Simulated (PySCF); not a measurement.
Gas-phase reaction: 2 H₃SiN(CH₃)₂ ⇌ 2 CH₃NH₂ + 2 SiH₃ + C₂H₂ (acetylene)

Computed with PySCF and rigid-rotor harmonic-oscillator thermochemistry at 1 bar. † marks an energy on the PBE0/def2-TZVP geometry and frequencies; other levels use their own. CCSD(T) freezes the core. Open shells (unrestricted): SiH₃ (multiplicity 2); the rest are closed-shell singlets. CCSD(T) isn't extrapolated to the basis-set limit.

| level | ΔH°(298 K), kJ |
|---|---|
| CCSD(T)/def2-SVP† | 617 |
| M06-2X/def2-TZVP† | 643 |
| PBE/def2-SVP | [?] |
| PBE/def2-TZVP† | 603 |
| PBE0/def2-QZVP† | 621 |
| r2SCAN/def2-TZVP† | [?] |
| ωB97M-V/def2-TZVP† | [?] |
| ωB97X-V/def2-TZVP† | [?] |

Question: Some entries are withheld; supply them.

Answer: 
- PBE/def2-SVP, ΔH°(298 K), kJ: 638
- r2SCAN/def2-TZVP†, ΔH°(298 K), kJ: 623
- ωB97M-V/def2-TZVP†, ΔH°(298 K), kJ: 653
- ωB97X-V/def2-TZVP†, ΔH°(298 K), kJ: 670
